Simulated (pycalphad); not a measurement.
Effect of Sn content in Al-Sn-Zn

Computed with pycalphad from the COST 507 light-alloy database (1999), at 1 atm. The data set is of 1999 and partly superseded. Phase fractions are per mole of atoms.

```
alloy                    liquidus (K)  first solid  solidus (K)              phases at 520 K
-----------------------  ------------  -----------  -----------  ---------------------------
Al-0.27Sn-0.48Zn (at.%)           930          fcc          499  fcc 1.00, liquid under 0.01
Al-0.54Sn-0.48Zn (at.%)           928          fcc          499        fcc 0.99, liquid 0.01
Al-0.82Sn-0.48Zn (at.%)           926          fcc          499        fcc 0.99, liquid 0.01
Al-1.09Sn-0.48Zn (at.%)           925          fcc          499        fcc 0.99, liquid 0.01
Al-2.18Sn-0.48Zn (at.%)           919          fcc          499        fcc 0.98, liquid 0.02
Al-4.36Sn-0.48Zn (at.%)           908          fcc          499        fcc 0.95, liquid 0.05
```
